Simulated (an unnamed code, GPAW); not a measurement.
# Geometry or basis: what sets the conductance of naphthalene-2,6-dithiol between two Pt chains

Wanted: T(E) of naphthalene-2,6-dithiol between two Pt chains at a relaxed geometry in two programs, beside the unrelaxed structure.

Calculated with GPAW 26.7.0 and the unnamed code; unnamed-code plane waves; relaxation of the junction with the lead ends held; PAW set soft_1, in the first sound run; inputs show where later runs differ.

## (1) Starting point

The cell holds 34 atoms: 16 Pt, 2 S, 6 H and 10 C. Its edges and angles: a = 12.847 Å, b = 9.320 Å, c = 46.398 Å, α = 90.0°, β = 90.0°, γ = 90.0°. Regions: left lead, 8 atoms (8 Pt); channel, 18 atoms (2 S, 6 H and 10 C); right lead, 8 atoms (8 Pt). Vacuum lies along a and b. The structure is stacked along c, and the current runs across the ab planes.

## (2) Relaxation

Transmission follows bond lengths closely, so the atoms between the held lead ends are relaxed first, from a slightly shaken start that lets symmetry break.

Input file input.yaml:

```yaml
crystal:
  lattice:
    - [12.8473275782, 0.0, 0.0]
    - [0.0, 9.3201518182, 0.0]
    - [0.0, 0.0, 46.3979924817]
  atoms:
    - { symbol: Pt, position: [0.5, 0.5, 0.0258631879] }
    - { symbol: Pt, position: [0.5, 0.5, 0.0775895638] }
    - { symbol: Pt, position: [0.5, 0.5, 0.1293159397] }
    - { symbol: Pt, position: [0.5, 0.5, 0.1810423156] }
    - { symbol: Pt, position: [0.5, 0.5, 0.2327686915] }
    - { symbol: Pt, position: [0.5, 0.5, 0.2844950674] }
    - { symbol: Pt, position: [0.4999067713, 0.4959515572, 0.3378857545] }
    - { symbol: Pt, position: [0.5011250542, 0.5020714683, 0.3878133781] }
    - { symbol: S, position: [0.3852527951, 0.6516455999, 0.4133463192] }
    - { symbol: H, position: [0.579278473, 0.6530841767, 0.4449335731] }
    - { symbol: C, position: [0.4141510869, 0.647439887, 0.4501347361] }
    - { symbol: C, position: [0.5152791119, 0.6510681794, 0.4600331597] }
    - { symbol: H, position: [0.2550049254, 0.6484356255, 0.4641924398] }
    - { symbol: C, position: [0.333752075, 0.6488004824, 0.4714673465] }
    - { symbol: H, position: [0.7090629918, 0.6537499797, 0.48520813] }
    - { symbol: C, position: [0.5421835191, 0.6486449146, 0.4899732006] }
    - { symbol: C, position: [0.6466245284, 0.6486339824, 0.5000722697] }
    - { symbol: C, position: [0.3552637273, 0.6490901027, 0.499917387] }
    - { symbol: C, position: [0.4564460168, 0.6493611569, 0.5103919951] }
    - { symbol: H, position: [0.2866721488, 0.6499189518, 0.5156314254] }
    - { symbol: C, position: [0.6653817474, 0.6530048642, 0.5286838699] }
    - { symbol: H, position: [0.7486625158, 0.6538392566, 0.5365189857] }
    - { symbol: C, position: [0.4806123007, 0.6557652522, 0.5395684727] }
    - { symbol: C, position: [0.5867110478, 0.6465745114, 0.5488297878] }
    - { symbol: H, position: [0.4201465652, 0.6465981628, 0.5556536649] }
    - { symbol: S, position: [0.6188729424, 0.6459614325, 0.5865774791] }
    - { symbol: Pt, position: [0.5018981556, 0.4987861374, 0.6125603814] }
    - { symbol: Pt, position: [0.5003257271, 0.4945346774, 0.6620971426] }
    - { symbol: Pt, position: [0.5, 0.5, 0.7155049326] }
    - { symbol: Pt, position: [0.5, 0.5, 0.7672313085] }
    - { symbol: Pt, position: [0.5, 0.5, 0.8189576844] }
    - { symbol: Pt, position: [0.5, 0.5, 0.8706840603] }
    - { symbol: Pt, position: [0.5, 0.5, 0.9224104362] }
    - { symbol: Pt, position: [0.5, 0.5, 0.9741368121] }
kpoints:
  mp_grid: { grid: [1, 1, 2] }
hamiltonian:
  xc: pbe
  pseudopotentials: { kind: paw, paw: { folder: soft_1 } }
scf:
  occupations: { method: fermi_dirac, width: 0.1 }
relax:
  f_tol: 0.03
  max_steps: 80
  constraints: [{ sites: [0, 1, 2, 3, 4, 5, 28, 29, 30, 31, 32, 33] }]
```

Launch:

```console
$ dft run input.yaml --threads 4 --pin off --max-ram 8192MiB --backend cpu --events-out ev --progress --plain --runs-dir out
```

Numbers of over 12 decimals in the logs are rounded to 6 here.

The program printed:

```text
Engine: dft, aarch64-unknown-linux-gnu
Pseudopotentials: kind: paw
Pseudopotential: Pt, paw, valence charge 18, recommended cutoff 420 eV (normal), soft_1/Pt.paw
Pseudopotential: S, paw, valence charge 6, recommended cutoff 420 eV (normal), soft_1/S.paw
Pseudopotential: H, paw, valence charge 1, recommended cutoff 420 eV (normal), soft_1/H.paw
Pseudopotential: C, paw, valence charge 4, recommended cutoff 420 eV (normal), soft_1/C.paw
Functional definition: PBE
  parameter kappa = 0.804
  parameter beta = 0.066725
  exchange = pbe_x(kappa = kappa, mu = beta*pi^2/3)
  correlation = pbe_c(beta = beta)
Crystal: 34 atoms, lattice volume = 5555.651 Å³
Basis set: ecut = 420 eV, 108683 PW (Γ), exchange–correlation on 180×128×640 points (8 copies of the dense FFT grid, shifted against one another)
Bands: 208, of which v1, the nominal top of the filled ones, is band 173 counted from 1 (172 counted from 0)
Symmetry: 1 space group operations
Space group: P1 (ITA 1), of the structure as read, at distance tolerance 1.8e-4 Å
k-points: 2
Non-local potential: Pt, projectors of the file, l = 0: 3, l = 1: 2, l = 2: 2, l = 3: 1
Non-local potential: S, projectors of the file, l = 0: 2, l = 1: 2, l = 2: 1
Non-local potential: H, projectors of the file, l = 0: 2, l = 1: 1
Non-local potential: C, projectors of the file, l = 0: 2, l = 1: 2, l = 2: 1
PAW form: soft (Blöchl's): semilocal exchange-correlation on the pseudo side does not see the compensation charge
PAW one-centre angular grid: Pt, 590 points (default); XC on 64 Gauss nodes
PAW one-centre angular grid: S, 110 points (default); XC on 64 Gauss nodes
PAW one-centre angular grid: H, 110 points (default); XC on 64 Gauss nodes
PAW one-centre angular grid: C, 110 points (default); XC on 64 Gauss nodes
Initial density: superposition of atomic densities (neutral atoms: chi_scale 0, normalization atom)
Initial wavefunctions: pseudopotential atomic-orbital guess
Functional: x = pbe(κ = 0.804, μ = 0.219515), c = pbe(β = 0.066725)
SCF iter   1: F=—  HF=-204780.848349 eV  |F-HF|=—  |Δ(HF+E_count)|=         —  Δρ=3.28e-2  dr2=1.37e2  ethr=3.10e-3  ⟨swp⟩=8.0  Hψ=1881  notcnv=0  defer=15
preconditioner: auto → LDOS  [metal: Δε(μ)=0.031 eV  Ē_g=5.707 eV  σ=0.100 eV  W_gap=0.08  n_scr=502 (ndim 8)  ℏωp=7.2 eV  f_vac=0.804  D(μ)=27.78/eV (n_scr^D=86)  β→1.0]
SCF iter   2: F=—  HF=-204768.146142 eV  |F-HF|=—  |Δ(HF+E_count)|=    1.27e1  Δρ=2.22e-2  dr2=2.82e1  ethr=3.10e-3  ⟨swp⟩=7.5  Hψ=1402  notcnv=0  defer=21
SCF iter   3: F=—  HF=-204762.692599 eV  |F-HF|=—  |Δ(HF+E_count)|=    5.45e0  Δρ=7.76e-3  dr2=5.22e0  ethr=3.10e-3  ⟨swp⟩=3.5  Hψ=997  notcnv=0  defer=24
SCF iter   4: F=—  HF=-204761.647594 eV  |F-HF|=—  |Δ(HF+E_count)|=    1.05e0  Δρ=2.16e-3  dr2=4.74e-1  ethr=1.51e-3  ⟨swp⟩=5.5  Hψ=943  notcnv=0  defer=22
SCF iter   5: F=—  HF=-204761.626283 eV  |F-HF|=—  |Δ(HF+E_count)|=   2.13e-2  Δρ=1.02e-3  dr2=1.11e-1  ethr=1.37e-4  ⟨swp⟩=2.5  Hψ=701  notcnv=0  defer=22
SCF iter   6: F=—  HF=-204761.621154 eV  |F-HF|=—  |Δ(HF+E_count)|=   5.13e-3  Δρ=4.38e-4  dr2=2.32e-2  ethr=3.22e-5  ⟨swp⟩=2.0  Hψ=608  notcnv=0  defer=22
SCF iter   7: F=—  HF=-204761.620174 eV  |F-HF|=—  |Δ(HF+E_count)|=   9.80e-4  Δρ=2.27e-4  dr2=6.81e-3  ethr=6.72e-6  ⟨swp⟩=2.0  Hψ=540  notcnv=0  defer=22
SCF iter   8: F=—  HF=-204761.620396 eV  |F-HF|=—  |Δ(HF+E_count)|=   2.23e-4  Δρ=1.01e-4  dr2=1.37e-3  ethr=1.97e-6  ⟨swp⟩=2.0  Hψ=520  notcnv=0  defer=22
SCF iter   9: F=—  HF=-204761.620455 eV  |F-HF|=—  |Δ(HF+E_count)|=   5.83e-5  Δρ=4.34e-5  dr2=2.27e-4  ethr=3.95e-7  ⟨swp⟩=2.0  Hψ=602  notcnv=0  defer=22
SCF iter  10: F=—  HF=-204761.620508 eV  |F-HF|=—  |Δ(HF+E_count)|=   5.36e-5  Δρ=2.11e-5  dr2=5.85e-5  ethr=6.55e-8  ⟨swp⟩=2.0  Hψ=518  notcnv=0  defer=22
SCF iter  11: F=-204761.620522 eV  HF=-204761.620521 eV  |F-HF|=2.54e-7  |Δ(HF+E_count)|=   1.32e-5  Δρ=8.77e-6  dr2=8.53e-6  ethr=6.50e-9  ⟨swp⟩=4.0  Hψ=1284  notcnv=0
SCF 1 converged in 11 iterations: F = -204761.620522 eV  dr2 = 8.53e-6
  greatest PAW one-centre occupation: 1.000 electrons in one spin orbital (limit 2), on the Pt atom at site 27 (counted from 0), in its partial waves of l = 0
relax step   1: F+E_penalty+E_count = -204761.62052161 eV  Δ(F+E_penalty+E_count) = +0.000e0 eV  max|allowed force component| = 2.922e0 eV/Å  Δτ_max = 0.0000 Å  (11 SCF iters, dr2 threshold 2.25e-5 eV, accepted)
Initial density: handed on by an earlier stage of this run
Initial wavefunctions: those handed on with the density
iter 1 solved again at ethr=8.79e-4 eV; its pass at ethr=3.10e-3 eV (dr2=3.04e0 eV) is discarded
SCF iter   1: F=—  HF=-204762.754409 eV  |F-HF|=—  |Δ(HF+E_count)|=         —  Δρ=5.70e-3  dr2=2.43e0  ethr=8.79e-4  ⟨swp⟩=1.0  Hψ=1386  notcnv=0  defer=25
eigensolver tolerance schedule: the retry pair's looser diagonalisation over-reported the residual by 0.25 of it (diagonalisation noise at 0.11 of the residual, at the tolerance the schedule requests for it); recorded, not acted on — ethr = c·dr2/N_el stays at c = 1.0e-1
preconditioner: auto → LDOS  [metal: Δε(μ)=0.019 eV  Ē_g=6.015 eV  σ=0.100 eV  W_gap=0.05  n_scr=502 (ndim 8)  ℏωp=7.3 eV  f_vac=0.816  D(μ)=30.09/eV (n_scr^D=96)  β→1.0]
SCF iter   2: F=—  HF=-204762.702741 eV  |F-HF|=—  |Δ(HF+E_count)|=   5.17e-2  Δρ=2.75e-3  dr2=7.29e-1  ethr=7.04e-4  ⟨swp⟩=3.0  Hψ=739  notcnv=0  defer=25
SCF iter   3: F=—  HF=-204762.560992 eV  |F-HF|=—  |Δ(HF+E_count)|=   1.42e-1  Δρ=1.14e-3  dr2=1.53e-1  ethr=2.11e-4  ⟨swp⟩=3.0  Hψ=730  notcnv=0  defer=25
SCF iter   4: F=—  HF=-204762.527147 eV  |F-HF|=—  |Δ(HF+E_count)|=   3.38e-2  Δρ=2.68e-4  dr2=7.20e-3  ethr=4.42e-5  ⟨swp⟩=2.0  Hψ=682  notcnv=0  defer=25
SCF iter   5: F=—  HF=-204762.526845 eV  |F-HF|=—  |Δ(HF+E_count)|=   3.02e-4  Δρ=1.11e-4  dr2=1.50e-3  ethr=2.08e-6  ⟨swp⟩=2.0  Hψ=632  notcnv=0  defer=25
SCF iter   6: F=—  HF=-204762.526873 eV  |F-HF|=—  |Δ(HF+E_count)|=   2.73e-5  Δρ=5.91e-5  dr2=4.17e-4  ethr=4.32e-7  ⟨swp⟩=2.0  Hψ=478  notcnv=0  defer=25
SCF iter   7: F=-204762.526885 eV  HF=-204762.526909 eV  |F-HF|=2.43e-5  |Δ(HF+E_count)|=   3.67e-5  Δρ=2.03e-5  dr2=6.05e-5  ethr=2.89e-8  ⟨swp⟩=3.5  Hψ=1524  notcnv=0
SCF 2 converged in 7 iterations: F = -204762.526885 eV  dr2 = 6.05e-5
  greatest PAW one-centre occupation: 1.000 electrons in one spin orbital (limit 2), on the Pt atom at site 28 (counted from 0), in its partial waves of l = 0
relax step   2: F+E_penalty+E_count = -204762.52688509 eV  Δ(F+E_penalty+E_count) = -9.064e-1 eV  max|allowed force component| = 1.343e0 eV/Å  Δτ_max = 0.1955 Å  (7 SCF iters, dr2 threshold 1.00e-4 eV, accepted)
[...]
relax step  17: F+E_penalty+E_count = -204763.65048047 eV  Δ(F+E_penalty+E_count) = -2.561e-3 eV  max|allowed force component| = 6.956e-2 eV/Å  Δτ_max = 0.1950 Å  (9 SCF iters, dr2 threshold 4.01e-6 eV, accepted)
relax step  18: F+E_penalty+E_count = -204763.65135677 eV  Δ(F+E_penalty+E_count) = -8.763e-4 eV  max|allowed force component| = 6.323e-2 eV/Å  Δτ_max = 0.1270 Å  (9 SCF iters, dr2 threshold 3.25e-6 eV, accepted)
relax step  19: F+E_penalty+E_count = -204763.65240432 eV  Δ(F+E_penalty+E_count) = -1.048e-3 eV  max|allowed force component| = 3.141e-2 eV/Å  Δτ_max = 0.0198 Å  (6 SCF iters, dr2 threshold 3.24e-6 eV, accepted)
relax step  20: F+E_penalty+E_count = -204763.65261636 eV  Δ(F+E_penalty+E_count) = -2.120e-4 eV  max|allowed force component| = 1.389e-2 eV/Å  Δτ_max = 0.0149 Å  (8 SCF iters, accepted)
SCF iter   1: F=—  HF=-204763.718548 eV  |F-HF|=—  |Δ(HF+E_count)|=         —  Δρ=2.38e-3  dr2=2.19e-1  ethr=6.79e-4  ⟨swp⟩=4.0  Hψ=845  notcnv=0  defer=26
preconditioner: auto → LDOS  [metal: Δε(μ)=0.032 eV  Ē_g=6.087 eV  σ=0.100 eV  W_gap=0.08  n_scr=502 (ndim 8)  ℏωp=7.3 eV  f_vac=0.816  D(μ)=31.54/eV (n_scr^D=104)  β→1.0]
SCF iter   2: F=—  HF=-204763.703443 eV  |F-HF|=—  |Δ(HF+E_count)|=   1.51e-2  Δρ=1.16e-3  dr2=1.42e-1  ethr=6.34e-5  ⟨swp⟩=3.0  Hψ=978  notcnv=0  defer=24
SCF iter   3: F=—  HF=-204763.652381 eV  |F-HF|=—  |Δ(HF+E_count)|=   5.11e-2  Δρ=1.67e-4  dr2=1.09e-3  ethr=4.10e-5  ⟨swp⟩=3.0  Hψ=767  notcnv=0  defer=24
SCF iter   4: F=—  HF=-204763.652343 eV  |F-HF|=—  |Δ(HF+E_count)|=   3.75e-5  Δρ=4.16e-5  dr2=1.88e-4  ethr=3.14e-7  ⟨swp⟩=2.0  Hψ=654  notcnv=0  defer=24
SCF iter   5: F=—  HF=-204763.652283 eV  |F-HF|=—  |Δ(HF+E_count)|=   6.02e-5  Δρ=1.35e-5  dr2=2.12e-5  ethr=5.44e-8  ⟨swp⟩=2.5  Hψ=594  notcnv=0  defer=24
SCF iter   6: F=—  HF=-204763.652796 eV  |F-HF|=—  |Δ(HF+E_count)|=   5.13e-4  Δρ=7.30e-6  dr2=6.65e-6  ethr=6.13e-9  ⟨swp⟩=2.0  Hψ=633  notcnv=0  defer=24
SCF iter   7: F=—  HF=-204763.652799 eV  |F-HF|=—  |Δ(HF+E_count)|=   3.59e-6  Δρ=3.87e-6  dr2=1.84e-6  ethr=1.92e-9  ⟨swp⟩=2.0  Hψ=491  notcnv=0  defer=24
SCF iter   8: F=—  HF=-204763.652801 eV  |F-HF|=—  |Δ(HF+E_count)|=   1.30e-6  Δρ=1.66e-6  dr2=3.16e-7  ethr=5.33e-10  ⟨swp⟩=2.5  Hψ=599  notcnv=0  defer=24
SCF iter   9: F=-204763.652801 eV  HF=-204763.652801 eV  |F-HF|=6.35e-8  |Δ(HF+E_count)|=   3.39e-7  Δρ=6.30e-7  dr2=4.50e-8  ethr=2.89e-11  ⟨swp⟩=4.0  Hψ=1305  notcnv=0
SCF 21 converged in 9 iterations: F = -204763.652801 eV  dr2 = 4.50e-8
relax step  21: F+E_penalty+E_count = -204763.65280106 eV  Δ(F+E_penalty+E_count) = -1.847e-4 eV  max|allowed force component| = 1.650e-2 eV/Å  Δτ_max = 0.0494 Å  (9 SCF iters, accepted)
SCF converged after 9 iterations
Free energy (F): -204763.652801 eV
Harris-Foulkes:  -204763.652801 eV  (|F-HF|=6.35e-8)
Internal energy: -204762.588084 eV  (E = F + TS)
E sigma→0 (E₀):  -204763.120443 eV
Entropy (-TS):   -1.064717 eV (-31.315 meV/atom)
Fermi energy:    -4.247854 eV
--- Per-component energies (eV) ---
  E_band       = -10281.648932
  E_kinetic    = 10699.218435
  E_local      = -119417.604176  (includes V_loc(G=0)·N_el)
  E_nonlocal   = 3591.150385
  E_hartree    = 52574.718105
  E_xc         = -4365.649248
  E_vxc        = -5078.038660  (∫ρ·V_xc dr)
  E_paw        = -153982.267359  (= ΣΔE_a)
  E_vpaw       = -5225.818093  (= ΣTr[D̂ρ^β])
  E_aug_tail   = 0.011402  (compensation charges beyond the density's cutoff)
  E_ewald      = 6137.834372
  E_smearing   = -1.064717  (= −TS)
  E_closure    = -0.000000  (closes the sum)
  Σ components = -204763.652801   (vs F -204763.652801, Δ=0.00e0)
--- Forces (eV/Å), atoms counted from 1 ---
  atom   1  Pt     0.04381023    -0.01961442    -0.00559870
  atom   2  Pt     0.08456031    -0.00162345    -0.01973597
  atom   3  Pt    -0.02067402     0.00749819     0.00925062
  atom   4  Pt    -0.07243625     0.04022023     0.06427122
  atom   5  Pt    -0.18782206     0.05832425    -0.02242489
  atom   6  Pt     0.25145787    -0.08570908    -0.29128935
  atom   7  Pt    -0.00693958     0.00144813     0.01122838
  atom   8  Pt     0.00060022    -0.00015752     0.00099371
  atom   9  S     -0.00552989     0.00270714    -0.00945061
  atom  10  H      0.00218494    -0.00105386     0.00308522
  atom  11  C      0.00316443    -0.00329427     0.01355611
  atom  12  C      0.00489745     0.00591107     0.00015506
  atom  13  H     -0.00198513     0.00077209    -0.00001244
  atom  14  C      0.00092646    -0.00202280    -0.00094271
  atom  15  H     -0.00130621    -0.00148396    -0.00014331
  atom  16  C     -0.00181337    -0.00176840    -0.00577032
  atom  17  C     -0.00016180     0.00028311     0.00693163
  atom  18  C     -0.00057144     0.00024581    -0.00643078
  atom  19  C      0.00171773    -0.00150945     0.00495021
  atom  20  H      0.00132859    -0.00139794     0.00045729
  atom  21  C     -0.00075776    -0.00068754     0.00193607
  atom  22  H      0.00206495     0.00075763    -0.00002480
  atom  23  C     -0.00312045     0.00498700     0.00194981
  atom  24  C     -0.00508437    -0.00439418    -0.01649615
  atom  25  H     -0.00231983    -0.00078165    -0.00301315
  atom  26  S      0.00211650     0.00092395     0.01201146
  atom  27  Pt     0.00658560     0.00245444    -0.00637489
  atom  28  Pt     0.00226948     0.00001929    -0.01030883
  atom  29  Pt    -0.24897378    -0.08738047     0.29260169
  atom  30  Pt     0.18754523     0.06023569     0.02328534
  atom  31  Pt     0.07180953     0.04078395    -0.06458796
  atom  32  Pt     0.02061255     0.00750946    -0.00950066
  atom  33  Pt    -0.08450892    -0.00227425     0.01973702
  atom  34  Pt    -0.04364648    -0.02001313     0.00569783
  max |Σ_I F_I| component: 8.49e-5 eV/Å
--- Relaxed structure (21 steps of the walk, 21 accepted, 0 SCFs on fresh bases) ---
  F+E_penalty+E_count = -204763.65280106 eV   max|allowed force component| = 1.650e-2 eV/Å
  atoms:
    - { symbol: Pt, position: [0.500000, 0.5, 0.025863] }
    - { symbol: Pt, position: [0.500000, 0.5, 0.0775895638] }
    - { symbol: Pt, position: [0.500000, 0.5, 0.1293159397] }
    - { symbol: Pt, position: [0.500000, 0.5, 0.1810423156] }
    - { symbol: Pt, position: [0.500000, 0.5, 0.232769] }
    - { symbol: Pt, position: [0.500000, 0.5, 0.2844950674] }
    - { symbol: Pt, position: [0.406479, 0.554878, 0.327447] }
    - { symbol: Pt, position: [0.449872, 0.517120, 0.377616] }
    - { symbol: S, position: [0.355434, 0.529665, 0.416280] }
    - { symbol: H, position: [0.572849, 0.536374, 0.443311] }
    - { symbol: C, position: [0.406947, 0.535657, 0.451192] }
    - { symbol: C, position: [0.511864, 0.536546, 0.459676] }
    - { symbol: H, position: [0.246734, 0.537797, 0.466587] }
    - { symbol: C, position: [0.328196, 0.537575, 0.473178] }
    - { symbol: H, position: [0.707170, 0.540749, 0.481935] }
    - { symbol: C, position: [0.539735, 0.537946, 0.489006] }
    - { symbol: C, position: [0.645885, 0.539531, 0.498217] }
    - { symbol: C, position: [0.353974, 0.538092, 0.501825] }
    - { symbol: C, position: [0.460130, 0.537651, 0.511035] }
    - { symbol: H, position: [0.292686, 0.538863, 0.518106] }
    - { symbol: C, position: [0.671659, 0.539550, 0.526865] }
    - { symbol: H, position: [0.753118, 0.540651, 0.533455] }
    - { symbol: C, position: [0.488001, 0.536814, 0.540364] }
    - { symbol: C, position: [0.592920, 0.537075, 0.548853] }
    - { symbol: H, position: [0.427014, 0.536183, 0.556728] }
    - { symbol: S, position: [0.644425, 0.532095, 0.583771] }
    - { symbol: Pt, position: [0.549983, 0.518185, 0.622424] }
    - { symbol: Pt, position: [0.593305, 0.556221, 0.672587] }
    - { symbol: Pt, position: [0.500000, 0.5, 0.7155049326] }
    - { symbol: Pt, position: [0.500000, 0.5, 0.767231] }
    - { symbol: Pt, position: [0.500000, 0.5, 0.818958] }
    - { symbol: Pt, position: [0.500000, 0.5, 0.870684] }
    - { symbol: Pt, position: [0.500000, 0.5, 0.922410] }
    - { symbol: Pt, position: [0.500000, 0.5, 0.974137] }
```

Elapsed: 16 min, on 4 threads of Arm Neoverse V1, shared host; peak memory 6.4 GiB.

Step by step:

| step | energy less that of the first step (eV) | largest force component (eV/Å) |
| --- | --- | --- |
| 1 | 0.0000 | 2.9219 |
| 2 | -0.9064 | 1.3431 |
| 3 | -1.1196 | 0.6311 |
| 4 | -1.3161 | 0.2737 |
| 5 | -1.4754 | 0.3486 |
| 6 | -1.6351 | 0.3269 |
| 7 | -1.7896 | 0.3904 |
| 8 | -1.9112 | 0.1878 |
| 9 | -1.9840 | 0.1135 |
| 10 | -1.9999 | 0.0576 |
| 11 | -2.0069 | 0.0478 |
| 12 | -2.0111 | 0.0435 |
| 13 | -2.0156 | 0.0591 |
| 14 | -2.0183 | 0.1151 |
| 15 | -2.0227 | 0.0944 |
| 16 | -2.0274 | 0.0773 |
| 17 | -2.0300 | 0.0696 |
| 18 | -2.0308 | 0.0632 |
| 19 | -2.0319 | 0.0314 |
| 20 | -2.0321 | 0.0139 |
| 21 | -2.0323 | 0.0165 |

The atoms that moved most (Å):

| atom | dx | dy | dz | length |
| --- | --- | --- | --- | --- |
| Pt28 | 1.195 | 0.575 | 0.487 | 1.412 |
| Pt7 | -1.200 | 0.549 | -0.484 | 1.406 |
| S9 | -0.383 | -1.137 | 0.136 | 1.207 |
| S26 | 0.328 | -1.061 | -0.130 | 1.118 |
| C23 | 0.095 | -1.109 | 0.037 | 1.113 |
| H10 | -0.083 | -1.088 | -0.075 | 1.093 |
| C12 | -0.044 | -1.067 | -0.017 | 1.068 |
| H22 | 0.057 | -1.055 | -0.142 | 1.066 |

This step gave:

```
free energy         : -204763.6528 eV
smearing term TS    : 1.065 eV
symmetry operations : 1
```

The relaxation lowered the energy of the cell by 2.03 eV.

(Part 1 of 4 ends here.)

[Logs are printed without paths, hosts, clocks, repeated set-up lines and the standing remarks that a program may print on its own settings, such as how far it seeks lower states.]

[Hosts, paths, dates, database ids (printed as entryN), source tags and the programs' standing remarks are cut or masked in the printed files.]
